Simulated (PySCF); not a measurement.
Gas-phase reaction: 2 Zn + 2 CCl4 ⇌ 2 ZnCl2 + C2Cl4

Method: PySCF energies plus ideal-gas RRHO corrections (1 bar). † marks an energy on the PBE0/def2-TZVP geometry and frequencies; other levels use their own. MP2 and CCSD(T) freeze the core. All species are closed-shell singlets. B3LYP is the form with VWN-RPA correlation. Zn: all electrons, no relativistic terms. MP2 isn't extrapolated to the basis-set limit; its ΔH°(298 K) is -674.3 kJ in def2-SVP and -644.2 kJ in def2-TZVPP. CCSD(T) isn't extrapolated to the basis-set limit; its ΔH°(298 K) is -625.4 kJ in def2-SVP and -622.4 kJ in def2-TZVPP. The harmonic model lacks anharmonicity and excited electronic states, which grow with temperature; levels with a mode under 35 cm⁻¹ are left out. Soft modes under 120 cm⁻¹ make the harmonic entropy rough for ZnCl2, C2Cl4.

```csv
level,"ΔE electronic, kJ","ΔH°(298 K), kJ","ΔS°(298 K), J/K","ΔG°(1400 K), kJ"
B3LYP/def2-TZVP†,-606,-602,-47,-534
CCSD(T)/def2-TZVPP†,-627,-622,-47,-554
MP2/def2-SVP†,-679,-674,-47,-606
MP2/def2-TZVPP†,-648,-644,-47,-576
PBE/def2-SVP,-613,-608,-44,-543
PBE/def2-TZVP†,-586,-581,-47,-513
PBE0/def2-QZVP†,-659,-655,-47,-587
PBE0/def2-TZVP,-634,-630,-47,-561
r2SCAN/def2-TZVP†,-667,-662,-47,-594
LDA/def2-TZVP†,-601,-597,-47,-528
ωB97X-V/def2-TZVP†,-657,-652,-47,-584
```
ΔH° is lowest at MP2/def2-SVP† and highest at PBE/def2-TZVP†. No reference value is set beside these.
